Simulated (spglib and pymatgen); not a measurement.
## LuCl₃ in P6₃/mmc

```cif
data_Cl6Lu2
_chemical_formula_sum 'Lu2 Cl6'
_space_group_name_H-M_alt 'P63/mmc'
_space_group_IT_number 194
_space_group_name_Hall '-P 6c 2c'
_cell_length_a 9.46392
_cell_length_b 9.46392
_cell_length_c 3.47257
_cell_angle_alpha 90.000
_cell_angle_beta 90.000
_cell_angle_gamma 120.000
loop_
_atom_site_label
_atom_site_type_symbol
_atom_site_symmetry_multiplicity
_atom_site_Wyckoff_symbol
_atom_site_fract_x
_atom_site_fract_y
_atom_site_fract_z
_atom_site_occupancy
Lu1 Lu 2 d 0.66667 0.33333 0.25000 1
Cl1 Cl 6 h 0.21590 0.43180 0.25000 1
```

Question: How many optical modes are there at Γ, of which symmetry, and which show in IR and Raman spectra?

Answer: Point group 6/mmm, 8 atoms in the primitive cell, 24 modes. Γ = A1g + A2g + 2B1g + E1g + 3E2g + 2A2u + B1u + B2u + 3E1u + E2u. Acoustic: A2u + E1u. IR active: A2u + 2E1u. Raman active: A1g + E1g + 3E2g. Silent: A2g + 2B1g + B1u + B2u + E2u. (Labels as in phonopy's character tables, standard setting.)

Structure: Materials Project mp-865324, relaxed with DFT. Worked out with spglib and pymatgen to 0.01 Å.
